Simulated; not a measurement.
**By hand: reaction energy**

This concerns the reaction energy. Reaction: MnO2 (rutile) + Ag (fcc) → MnAgO2 (C2/m). Negative: the products are lower in energy.

MnAgO2 (C2/m), 4 atoms in the cell; this is a cell whose start was taken from, or built on, an entry of a structure database, and that this text hasn't matched to a measured one; metallic (partly filled levels) with PBE; spin state with PBE: net moment 4.0 μB a cell. Conventional cell: a = 5.673 Å, b = 2.918 Å, c = 6.397 Å, α = γ = 90.00°, β = 101.94°.

MnO2 (rutile, P4₂/mnm), 6 atoms in the cell; metallic (partly filled levels) with PBE; spin state with PBE: moments up on 1 and down on 1 atoms, net moment 0.0 μB a cell. Conventional cell: a = 4.4244 Å, b = 4.4244 Å, c = 2.8710 Å, α = 90.00°, β = 90.00°, γ = 90.00°.

Setting: static, neutral cells (PAW) whose structures rest at the PBE level. The program runs with its default PAW set. Other levels take these structures, unless marked own geometry. The lattices are those relaxed with PBE, so at other levels the solids can be strained, which adds to the spread. A dispersion term (D3(BJ), or D4 for r2SCAN) was computed beside these levels and is taken off wherever the name lacks it. The PAW files were made for PBE and serve at the other functionals too. Space groups of crystals are read within 0.01 Å. No Hubbard U is applied. Spin states are those reached from the starting moments, not proven ground states. Where moments are parallel, another order may lie lower.

Total energies of the cells in eV, at zero smearing width. They compare only within one column; the weights balance every element.

```json
[
 {"cell": "MnAgO2 (C2/m)", "atoms": "4", "weight": "+2", "r2SCAN": "-12645.53421", "r2SCAN (own geometry)": "-12645.55313"},
 {"cell": "MnO2 (rutile)", "atoms": "6", "weight": "−1", "r2SCAN": "-10083.95642", "r2SCAN (own geometry)": "-10083.97914"},
 {"cell": "Ag (fcc)", "atoms": "1", "weight": "−2", "r2SCAN": "-7603.94022", "r2SCAN (own geometry)": "-7603.94578"}
]
```

r2SCAN: 2 × (-12645.53421) − (-10083.95642) − 2 × (-7603.94022) = 0.768 eV; dividing by 2 gives 0.38 eV.

r2SCAN (own geometry): 2 × (-12645.55313) − (-10083.97914) − 2 × (-7603.94578) = 0.764 eV; dividing by 2 gives 0.38 eV.

What follows from the r2SCAN value: Per mole of the reaction as written, 0.384 eV × 96.485 = 37.1 kJ.
